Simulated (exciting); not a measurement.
# Electron–core-hole interaction in the Na K spectrum of NaGeN, part 2 of 3

Aim: the Na K absorption edge of NaGeN with the electron–hole interaction treated explicitly, and what each term of the kernel does.

exciting sodium; X-ray absorption, core-level Bethe-Salpeter equation, exchange and statically screened direct term, Tamm-Dancoff, all-electron LAPW+lo LDA.

So far. Step 3 (A richer basis for the empty states): Against the first ground state the total energy moves by -9 meV an atom and the gap by 0.00 eV.

### 4. Screening, kernels and BSE for Na atom 3

The absorber has nearest neighbours 3 N at 2.49 Å, 6 Na at 3.11 Å, 3 Ge at 3.16 Å and 3 Ge at 3.21 Å (site symmetry 3m).

input.xml reads:

```
<input>
  <title>NaGeN</title>
  <structure speciespath="." autormt="false" epslat="1.0e-5">
    <crystal>
      <basevect>5.8682280955 0.0000000000 0.0000000000</basevect>
      <basevect>-2.9341140479 5.0820346060 0.0000000000</basevect>
      <basevect>0.0000000000 0.0000000000 19.8834261591</basevect>
    </crystal>
    <species speciesfile="Ge.xml" rmt="2.150">
      <atom coord="0.0000000000 0.0000000000 0.0008940000"/>
      <atom coord="0.0000000000 0.0000000000 0.5008940000"/>
    </species>
    <species speciesfile="Na.xml" rmt="2.260">
      <atom coord="0.3333333333 0.6666666667 0.2537870000"/>
      <atom coord="0.6666666667 0.3333333333 0.7537870000"/>
    </species>
    <species speciesfile="N.xml" rmt="1.559">
      <atom coord="0.6666666667 0.3333333333 0.0899590000"/>
      <atom coord="0.3333333333 0.6666666667 0.5899590000"/>
    </species>
  </structure>
  <groundstate do="skip" xctype="LDA_PW" ngridk="6 6 1" rgkmax="7" gmaxvr="14" nempty="8" swidth="0.001" maxscl="100" epsengy="1e-5"/>
  <xs xstype="BSE" ngridk="6 6 1" ngridq="6 6 1" vkloff="0.097 0.273 0.493" rgkmax="7" nempty="35" gqmax="3" lmaxapwwf="5" lmaxemat="2" broad="0.01654" tevout="true">
    <energywindow intv="37.185 38.802" points="440"/>
    <screening screentype="full" nempty="59"/>
    <BSE xas="true" xasspecies="2" xasatom="1" xasedge="K" bsetype="singlet" nstlxas="1 31"/>
    <qpointset>
      <qpoint>0 0 0</qpoint>
    </qpointset>
    <plan>
      <doonly task="xsgeneigvec"/>
      <doonly task="writepmatxs"/>
      <doonly task="scrgeneigvec"/>
      <doonly task="scrwritepmat"/>
      <doonly task="screen"/>
      <doonly task="scrcoulint"/>
      <doonly task="exccoulint"/>
    </plan>
  </xs>
</input>
```

input.xml for the last start (plan only) reads:

```
  <plan>
    <doonly task="bse"/>
  </plan>
```

On the command line:

```console
$ OMP_NUM_THREADS=1 mpirun -n 4 exciting
$ OMP_NUM_THREADS=4 exciting
```

Numbers of over 12 decimals in the logs are rounded to 6 here.

Output:

```text
| EXCITING SODIUM started for task xsgeneigvec ( 301)                          =
One-shot GS runs for BSE calculations
One-shot GS runs for k+qmt/2 grids
Info(xsgeneigvec): Generating eigenvectors for Q-point      1
Info(xsgeneigvec): Generation of eigenvectors finished
| EXCITING SODIUM started for task writepmatxs ( 320)                          =
Info(writepmatxs): Momentum matrix elements finished
| EXCITING SODIUM started for task scrgeneigvec ( 401)                         =
One-shot GS runs for BSE calculations
One-shot GS runs for k+qmt/2 grids
Info(xsgeneigvec): Generating eigenvectors for Q-point      1
Using screening GS parameters.
Info(xsgeneigvec): Generation of eigenvectors finished
| EXCITING SODIUM started for task scrwritepmat ( 420)                         =
Info(writepmatxs): Momentum matrix elements finished
Info(scrwritepmat): Momentum matrix elements for screening finished
| EXCITING SODIUM started for task screen ( 430)                               =
Info(screenlauncher): Calculating screening for unshifted q-grid.
Info(screenlauncher): Number of q points:       7
Info(screenlauncher): lowest (partially)  unoccupied state:     29
Info(screenlauncher): highest (partially) occupied state  :     28
Info(screenlauncher): number of occupied states considered:   28
Info(screenlauncher): number of unoccupied states considered:   60
Info(screenlauncher): Starting loop over q-points
Info(screenlauncher): Screening for unshifted q-grid finished
Info(screenlauncher): Screening finished
| EXCITING SODIUM started for task scrcoulint ( 440)                           =
Info(scrcoulintlauncher): Setting up screened Coulomb interaction matrix W.
Info(scrcoulintlauncher): Using momentum transfer vectors from list :   1 to  1
Info(scrcoulintlauncher): Calculating screened Coulomb interaction matrix W
Info(scrcoulintlauncher): Momentum transfer list index: iqmt=  1
Info(scrcoulintlauncher): Momentum transfer: vqmtl=   0.000   0.000   0.000
Info(scrcoulintlauncher): Calculating RR block of W
Info(scrcoulint): Inspecting occupations...
Info(setranges_modxs): Number of non-reduced k-points:       36
Info(setranges_modxs): Number of states considered:       64
Info(setranges_modxs): Number of (partially) occupied states:        2
Info(setranges_modxs): Highest (partially) occupied states:       28
Info(setranges_modxs): Number of (partially) unoccupied states:       36
Info(setranges_modxs): Lowest (partially) unoccupied states:       29
Info(scrcoulint): Selecting transitions...
Info(select_transitions): Inspecting transitions in the  band interval:
  lowest occupied state:   1
  highest occupied state:   2
  lowest unoccupied state:  29
  highest unoccupied state:  59
  Opening gap with a scissor of:      0.000/H      0.000/eV
Info(select_transitions): Number of participating transitions:    2232
Info(scrcoulint): Size of file SCCLI will be about     0.038149 GB
Info(scrcoulint): Using q-grid
Info(scrcoulint): Number of reduced q-points:      7
Info(scrcoulint): Number of non-reduced q-points:     36
Info(scrcoulint): Calculating W(G1,G2,qr) fourier coefficients
Info(scrcoulint): Calculating W matrix elements
Info(scrcoulintlauncher): Screened coulomb interaction finished for iqmt=   1
| EXCITING SODIUM started for task exccoulint ( 441)                           =
Info(exccoulintlauncher): Setting up exchange interaction matrix V.
Info(exccoulintlauncher): Using momentum transfer vectors from list :   1 to  1
Info(exccoulintlauncher):Calculating exchange interaction matrix V
Info(exccoulintlauncher): Momentum transfer list index: iqmt=  1
Info(exccoulintlauncher): Momentum transfer: vqmtl=   0.000   0.000   0.000
Info(exccoulintlauncher): Calculating RR block of V
Info(exccoulint): Inspecting occupations...
Info(setranges_modxs): Number of non-reduced k-points:       36
Info(setranges_modxs): Number of states considered:       64
Info(setranges_modxs): Number of (partially) occupied states:        2
Info(setranges_modxs): Highest (partially) occupied states:       28
Info(setranges_modxs): Number of (partially) unoccupied states:       36
Info(setranges_modxs): Lowest (partially) unoccupied states:       29
Info(exccoulint): Selecting transitions...
Info(select_transitions): Inspecting transitions in the  band interval:
  lowest occupied state:   1
  highest occupied state:   2
  lowest unoccupied state:  29
  highest unoccupied state:  59
  Opening gap with a scissor of:      0.000/H      0.000/eV
Info(select_transitions): Number of participating transitions:    2232
Info(exccoulint): Size of file EXCLI will be about     0.038149 GB
Info(exccoulint): Generating plane wave matrix elements for momentum transfer iqmt=   1
  Timing (in seconds)	   :     459.360
Info(exccoulint): Generating V matrix elements
Info(exccoulint): Zeroing Coulomb potential at G+qmt index:  1
Info(exccoulintlauncher): Exchange interaction finished for iqmt=   1
| EXCITING SODIUM started for task bse ( 445)                                  =
Info(bselauncher): Init time:    0.705672
Info(bselauncher): Setting up and diagonalizing BSE Hamiltonian.
Info(bselauncher): Using momentum transfer vectors from list :   1 to  1
Info(bselauncher): Distributing qmt-points over   1 processes.
Info(bselauncher): BSE type: singlet
Info(bselauncher): Momentum transfer list index: iqmt=  1
Info(bselauncher): Momentum transfer: vqmtl=   0.000   0.000   0.000
Info(bse): Inspecting occupations...
Info(setranges_modxs): Number of non-reduced k-points:       36
Info(setranges_modxs): Number of states considered:       64
Info(setranges_modxs): Number of (partially) occupied states:        2
Info(setranges_modxs): Highest (partially) occupied states:       28
Info(setranges_modxs): Number of (partially) unoccupied states:       36
Info(setranges_modxs): Lowest (partially) unoccupied states:       29
Info(select_transitions): Inspecting transitions in the  band interval:
  lowest occupied state:   1
  highest occupied state:   2
  lowest unoccupied state:  29
  highest unoccupied state:  59
  Opening gap with a scissor of:      0.000/H      0.000/eV
Info(select_transitions): Number of participating transitions:    2232
Info(bse): Selecting transitions...
Info(bse):bsegap (eV):  1024.522013
Info(bse): Assembling BSE matrix
  RR/RA blocks of global BSE-Hamiltonian:
  Size of the Hamiltonian:    2232
  Number of k-points:      36
  Distributing matrix to   1 processes
  Local matrix shape   2232 x  2232
Info(bse): max local RAM needed for BSE matrices ~     0.074235 GB
Info(setup_bse_block): Setting up RR part of hamiltonian
Info(setup_bse_block): Singlet spin state
Info(bse): Diagonalizing RR Hamiltonian (TDA)
Info(bse): Invoking Lapack routine ZHEEVR
      2232 eigen solutions found in the interval:
         i1=       1 i2=    2232
Info(bse): Writing excition energies and oscillator strengths to text file.
Info(makespectrum_dist): Making spectrum using formula for coupling with time reversed AR basis.
Info(makespectrum_dist): Using formalism for vanishing momentum transfer.
Info(writederived): Writing quantities derived from the macroscopic dielectric function.
Info(bselauncher): Spectrum finished for iqmt=  1
Info(bselauncher): All done for BSE type singlet
```

Run time: 17 min. Hardware: 4 MPI ranks of Intel Xeon at 2.70GHz, shared host.

Wall time by task: xsgeneigvec 15 s, writepmatxs 8.7 s, scrgeneigvec 15 s, scrwritepmat 8.2 s, screen 3.2 min, scrcoulint 4.7 min, exccoulint 7.8 min, bse 7.1 s.

The Na K spectrum of Na atom 3 (energy from the Kohn–Sham onset, core level to the lowest empty state found on the meshes used, 1023.84 eV; the ground-state mesh sets it, and the shifted mesh has its lowest transition 0.68 eV above it; Im ε scaled to the maximum of the singlet run; cut below the end of the band set):

| E (eV) | isotropic | ε ⊥ c | ε ∥ c |
| --- | --- | --- | --- |
| -4.0 | 0.02 | 0.02 | 0.02 |
| -3.5 | 0.03 | 0.03 | 0.02 |
| -3.0 | 0.03 | 0.03 | 0.03 |
| -2.5 | 0.04 | 0.04 | 0.04 |
| -2.0 | 0.05 | 0.05 | 0.05 |
| -1.5 | 0.07 | 0.07 | 0.07 |
| -1.0 | 0.11 | 0.11 | 0.12 |
| -0.5 | 0.22 | 0.21 | 0.26 |
| 0.0 | 0.48 | 0.48 | 0.48 |
| 0.5 | 0.65 | 0.74 | 0.47 |
| 1.0 | 0.61 | 0.70 | 0.43 |
| 1.5 | 0.59 | 0.70 | 0.35 |
| 2.0 | 0.66 | 0.82 | 0.35 |
| 2.5 | 1.00 | 1.23 | 0.53 |
| 3.0 | 0.76 | 0.79 | 0.70 |
| 3.5 | 0.65 | 0.71 | 0.51 |
| 4.0 | 0.76 | 0.86 | 0.55 |
| 4.5 | 0.64 | 0.63 | 0.68 |
| 5.0 | 0.52 | 0.51 | 0.55 |
| 5.5 | 0.53 | 0.51 | 0.57 |
| 6.0 | 0.52 | 0.46 | 0.64 |
| 6.5 | 0.62 | 0.52 | 0.82 |
| 7.0 | 0.58 | 0.43 | 0.88 |
| 7.5 | 0.51 | 0.32 | 0.88 |
| 8.0 | 0.58 | 0.33 | 1.10 |
| 8.5 | 0.69 | 0.46 | 1.16 |
| 9.0 | 0.64 | 0.43 | 1.07 |
| 9.5 | 0.59 | 0.33 | 1.10 |
| 10.0 | 0.74 | 0.40 | 1.43 |
| 10.5 | 0.81 | 0.75 | 0.93 |
| 11.0 | 0.80 | 0.93 | 0.55 |
| 11.5 | 0.72 | 0.85 | 0.45 |
| 12.0 | 0.59 | 0.75 | 0.28 |
| 12.5 | 0.59 | 0.79 | 0.21 |
| 13.0 | 0.51 | 0.65 | 0.22 |
| 13.5 | 0.35 | 0.40 | 0.25 |
| 14.0 | 0.31 | 0.32 | 0.27 |
| 14.5 | 0.30 | 0.31 | 0.29 |
| 15.0 | 0.24 | 0.24 | 0.24 |
| 15.5 | 0.21 | 0.19 | 0.23 |
| 16.0 | 0.22 | 0.20 | 0.24 |
| 16.5 | 0.24 | 0.23 | 0.28 |
| 17.0 | 0.30 | 0.26 | 0.38 |

Maxima (height): 0.6 eV (0.65), 2.5 eV (1.00), 4.0 eV (0.76), 6.6 eV (0.63), 8.6 eV (0.70), 10.7 eV (0.84) and 12.6 eV (0.60).

The Hamiltonian has 2232 rows. The lowest groups of eigenvalues and the brightest ones, on the scale above (the program counts from the shifted mesh's onset, 0.68 eV higher). Core spinors bring spin-forbidden partners, so dark means forbidden by spin or by symmetry, and the shifted mesh splits states that symmetry would keep together:

| energy (eV) | states within 10 meV | relative strength |
| --- | --- | --- |
| -0.076 | 2 | 0.17 |
| 0.230 | 2 | 0.18 |
| 0.279 | 2 | 0.19 |
| 0.299 | 2 | 0.019 |
| 0.345 | 2 | 0.0098 |
| 0.381 | 2 | 0.017 |
| 2.488 | 4 | 1.00 |
| 10.081 | 2 | 0.19 |
| 10.184 | 2 | 0.29 |
| 10.699 | 4 | 0.24 |
| 12.840 | 2 | 0.18 |

### 5. Independent particles

Changes to input.xml since step 4:

```diff
@@ -25,3 +25,3 @@
     <screening screentype="full" nempty="59"/>
-    <BSE xas="true" xasspecies="2" xasatom="1" xasedge="K" bsetype="singlet" nstlxas="1 31"/>
+    <BSE xas="true" xasspecies="2" xasatom="1" xasedge="K" bsetype="IP" nstlxas="1 31"/>
     <qpointset>
@@ -30,9 +30,3 @@
     <plan>
-      <doonly task="xsgeneigvec"/>
-      <doonly task="writepmatxs"/>
-      <doonly task="scrgeneigvec"/>
-      <doonly task="scrwritepmat"/>
-      <doonly task="screen"/>
-      <doonly task="scrcoulint"/>
-      <doonly task="exccoulint"/>
+      <doonly task="bse"/>
     </plan>
```

On the command line:

```console
$ OMP_NUM_THREADS=4 exciting
```

Output:

```text
| EXCITING SODIUM started for task bse ( 445)                                  =
Info(bselauncher): Init time:    0.719136
Info(bselauncher): Setting up and diagonalizing BSE Hamiltonian.
Info(bselauncher): Using momentum transfer vectors from list :   1 to  1
Info(bselauncher): Distributing qmt-points over   1 processes.
Info(bselauncher): BSE type: IP
Info(bselauncher): Momentum transfer list index: iqmt=  1
Info(bselauncher): Momentum transfer: vqmtl=   0.000   0.000   0.000
Info(bse): Inspecting occupations...
Info(setranges_modxs): Number of non-reduced k-points:       36
[...]
highest unoccupied state:  59
  Opening gap with a scissor of:      0.000/H      0.000/eV
Info(select_transitions): Number of participating transitions:    2232
Info(bse): Selecting transitions...
Info(bse):bsegap (eV):  1024.522013
Info(bse): IP requested, nothing much to do
Info(bse): Writing excition energies and oscillator strengths to text file.
Info(makespectrum_dist): Making spectrum using formula for coupling with time reversed AR basis.
Info(makespectrum_dist): Using formalism for vanishing momentum transfer.
Info(writederived): Writing quantities derived from the macroscopic dielectric function.
Info(bselauncher): Spectrum finished for iqmt=  1
Info(bselauncher): All done for BSE type IP
```

Wall time 3 s (4 threads).

Maxima (height): 4.8 eV (0.55), 7.3 eV (0.48), 9.5 eV (0.48), 12.2 eV (1.12) and 13.6 eV (1.00); 3 lower ones aren't listed. The spectrum differs from the singlet run by 62 % r.m.s. Moving the earlier curve by +3.0 eV leaves 35 %. The highest maximum lies at 12.2 eV (1.12), against 2.5 eV (1.00).

### 6. Exchange alone

Changes to input.xml since step 5:

```diff
@@ -25,3 +25,3 @@
     <screening screentype="full" nempty="59"/>
-    <BSE xas="true" xasspecies="2" xasatom="1" xasedge="K" bsetype="IP" nstlxas="1 31"/>
+    <BSE xas="true" xasspecies="2" xasatom="1" xasedge="K" bsetype="RPA" nstlxas="1 31"/>
     <qpointset>
```

On the command line:

```console
$ OMP_NUM_THREADS=4 exciting
```

Output:

```text
| EXCITING SODIUM started for task bse ( 445)                                  =
Info(bselauncher): Init time:    0.756622
Info(bselauncher): Setting up and diagonalizing BSE Hamiltonian.
Info(bselauncher): Using momentum transfer vectors from list :   1 to  1
Info(bselauncher): Distributing qmt-points over   1 processes.
Info(bselauncher): BSE type: RPA
Info(bselauncher): Momentum transfer list index: iqmt=  1
Info(bselauncher): Momentum transfer: vqmtl=   0.000   0.000   0.000
Info(bse): Inspecting occupations...
Info(setranges_modxs): Number of non-reduced k-points:       36
[...]
Info(setup_bse_block): Setting up RR part of hamiltonian
Info(setup_bse_block): Using RPA approximation
Info(bse): Diagonalizing RR Hamiltonian (TDA)
Info(bse): Invoking Lapack routine ZHEEVR
      2232 eigen solutions found in the interval:
         i1=       1 i2=    2232
Info(bse): Writing excition energies and oscillator strengths to text file.
Info(makespectrum_dist): Making spectrum using formula for coupling with time reversed AR basis.
Info(makespectrum_dist): Using formalism for vanishing momentum transfer.
Info(writederived): Writing quantities derived from the macroscopic dielectric function.
Info(bselauncher): Spectrum finished for iqmt=  1
Info(bselauncher): All done for BSE type RPA
```

The job ended after 7.5 s (4 threads).

Maxima (height): 4.8 eV (0.54), 7.3 eV (0.48), 9.5 eV (0.47), 12.2 eV (1.12) and 13.6 eV (1.00); 3 lower ones aren't listed. The spectrum is that of the independent-particle run within 1 %.

### 7. Local-field cutoff

Changed against the first singlet run: cutoff of the kernels (bohr⁻¹) from 3 to 1.5.

Changes to input.xml since step 6:

```diff
@@ -22,6 +22,6 @@
   <groundstate do="skip" xctype="LDA_PW" ngridk="6 6 1" rgkmax="7" gmaxvr="14" nempty="8" swidth="0.001" maxscl="100" epsengy="1e-5"/>
-  <xs xstype="BSE" ngridk="6 6 1" ngridq="6 6 1" vkloff="0.097 0.273 0.493" rgkmax="7" nempty="35" gqmax="3" lmaxapwwf="5" lmaxemat="2" broad="0.01654" tevout="true">
+  <xs xstype="BSE" ngridk="6 6 1" ngridq="6 6 1" vkloff="0.097 0.273 0.493" rgkmax="7" nempty="35" gqmax="1.5" lmaxapwwf="5" lmaxemat="2" broad="0.01654" tevout="true">
     <energywindow intv="37.185 38.802" points="440"/>
     <screening screentype="full" nempty="59"/>
-    <BSE xas="true" xasspecies="2" xasatom="1" xasedge="K" bsetype="RPA" nstlxas="1 31"/>
+    <BSE xas="true" xasspecies="2" xasatom="1" xasedge="K" bsetype="singlet" nstlxas="1 31"/>
     <qpointset>
@@ -30,3 +30,6 @@
     <plan>
-      <doonly task="bse"/>
+      <doonly task="xsgeneigvec"/>
+      <doonly task="screen"/>
+      <doonly task="scrcoulint"/>
+      <doonly task="exccoulint"/>
     </plan>
```

input.xml for the last start (plan only) reads:

```
  <plan>
    <doonly task="bse"/>
  </plan>
```

On the command line:

```console
$ OMP_NUM_THREADS=1 mpirun -n 4 exciting
$ OMP_NUM_THREADS=4 exciting
```

Output:

```text
| EXCITING SODIUM started for task xsgeneigvec ( 301)                          =
One-shot GS runs for BSE calculations
One-shot GS runs for k+qmt/2 grids
Info(xsgeneigvec): Generating eigenvectors for Q-point      1
Info(xsgeneigvec): Generation of eigenvectors finished
| EXCITING SODIUM started for task screen ( 430)                               =
Info(screenlauncher): Calculating screening for unshifted q-grid.
Info(screenlauncher): Number of q points:       7
Info(screenlauncher): lowest (partially)  unoccupied state:     29
[...]
Info(setup_bse_block): Setting up RR part of hamiltonian
Info(setup_bse_block): Singlet spin state
Info(bse): Diagonalizing RR Hamiltonian (TDA)
Info(bse): Invoking Lapack routine ZHEEVR
      2232 eigen solutions found in the interval:
         i1=       1 i2=    2232
Info(bse): Writing excition energies and oscillator strengths to text file.
Info(makespectrum_dist): Making spectrum using formula for coupling with time reversed AR basis.
Info(makespectrum_dist): Using formalism for vanishing momentum transfer.
Info(writederived): Writing quantities derived from the macroscopic dielectric function.
Info(bselauncher): Spectrum finished for iqmt=  1
Info(bselauncher): All done for BSE type singlet
```

Wall time 7.5 min (4 MPI ranks).

Wall time by task: xsgeneigvec 15 s, screen 2.2 min, scrcoulint 3.4 min, exccoulint 79 s, bse 13 s.

These settings are cheaper. The spectrum differs from the singlet run by 5 % r.m.s. The highest maximum lies at 2.5 eV (1.07), against 2.5 eV (1.00). The first bright state moves from -0.08 to -0.27 eV. The kernels miss the short-range part of the Coulomb interaction, its components above their cutoff.

| E (eV) | first run | this run |
| --- | --- | --- |
| -4.0 | 0.02 | 0.02 |
| -3.0 | 0.03 | 0.03 |
| -2.0 | 0.05 | 0.05 |
| -1.0 | 0.11 | 0.12 |
| 0.0 | 0.48 | 0.45 |
| 1.0 | 0.61 | 0.64 |
| 2.0 | 0.66 | 0.70 |
| 3.0 | 0.76 | 0.82 |
| 4.0 | 0.76 | 0.80 |
| 5.0 | 0.52 | 0.54 |
| 6.0 | 0.52 | 0.55 |
| 7.0 | 0.58 | 0.59 |
| 8.0 | 0.58 | 0.59 |
| 9.0 | 0.64 | 0.62 |
| 10.0 | 0.74 | 0.70 |
| 11.0 | 0.80 | 0.77 |
| 12.0 | 0.59 | 0.56 |
| 13.0 | 0.51 | 0.48 |
| 14.0 | 0.31 | 0.29 |
| 15.0 | 0.24 | 0.23 |
| 16.0 | 0.22 | 0.21 |
| 17.0 | 0.30 | 0.29 |

(Part 2 of 3 ends here.)

[Banner, clock and machine lines of the logs are left out without a mark of their own.]

[Logs are printed without paths, hosts, clocks, repeated set-up lines and the standing remarks that a program may print on its own settings, such as how far it seeks lower states.]

[Hosts, paths, dates, database ids (printed as entryN), source tags and the programs' standing remarks are cut or masked in the printed files.]
